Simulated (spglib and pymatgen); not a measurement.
# TiCu$_{2}$ in Cmcm

```cif
data_Cu8Ti4
_chemical_formula_sum 'Ti4 Cu8'
_space_group_name_H-M_alt 'Cmcm'
_space_group_IT_number 63
_space_group_name_Hall '-C 2c 2'
_cell_length_a 7.94352
_cell_length_b 4.52404
_cell_length_c 4.37470
_cell_angle_alpha 90.000
_cell_angle_beta 90.000
_cell_angle_gamma 90.000
loop_
_space_group_symop_operation_xyz
  'x, y, z'
  '-x, -y, -z'
  '-x, -y, z+1/2'
  'x, y, -z+1/2'
  'x, -y, -z'
  '-x, y, z'
  '-x, y, -z+1/2'
  'x, -y, z+1/2'
  'x+1/2, y+1/2, z'
  '-x+1/2, -y+1/2, -z'
  '-x+1/2, -y+1/2, z+1/2'
  'x+1/2, y+1/2, -z+1/2'
  'x+1/2, -y+1/2, -z'
  '-x+1/2, y+1/2, z'
  '-x+1/2, y+1/2, -z+1/2'
  'x+1/2, -y+1/2, z+1/2'
loop_
_atom_site_label
_atom_site_type_symbol
_atom_site_symmetry_multiplicity
_atom_site_Wyckoff_symbol
_atom_site_fract_x
_atom_site_fract_y
_atom_site_fract_z
_atom_site_occupancy
Ti1 Ti 4 c 0.00000 0.20646 0.25000 1
Cu1 Cu 8 g 0.32690 0.18832 0.25000 1
```

How many optical modes are there at Γ, of which symmetry, and which show in IR and Raman spectra?

Point group mmm, 6 atoms in the primitive cell, 18 modes. Γ = 3Ag + 3B1g + B2g + 2B3g + Au + 2B1u + 3B2u + 3B3u. Acoustic: B1u + B2u + B3u. IR active: B1u + 2B2u + 2B3u. Raman active: 3Ag + 3B1g + B2g + 2B3g. Silent: Au. (Labels as in phonopy's character tables, standard setting.)

Which tensor components does the point group allow?


```
Quantity                                                                                Value
------------------------  -------------------------------------------------------------------
Point group                                                                               mmm
Centre of inversion                                                                       yes
Chiral (Sohncke) group                                                                     no
Spontaneous polarisation                                                            forbidden
Dielectric tensor                                       3 independent; non-zero ε11, ε22, ε33
Piezoelectric tensor                                                                 all zero
Elastic tensor            9 independent; non-zero C11, C12, C13, C22, C23, C33, C44, C55, C66
```

(Cartesian frame: a along x, b in the xy plane; Voigt indices.)

Structure: Materials Project mp-1077023, relaxed with DFT. By spglib and pymatgen, symprec 0.01 Å.
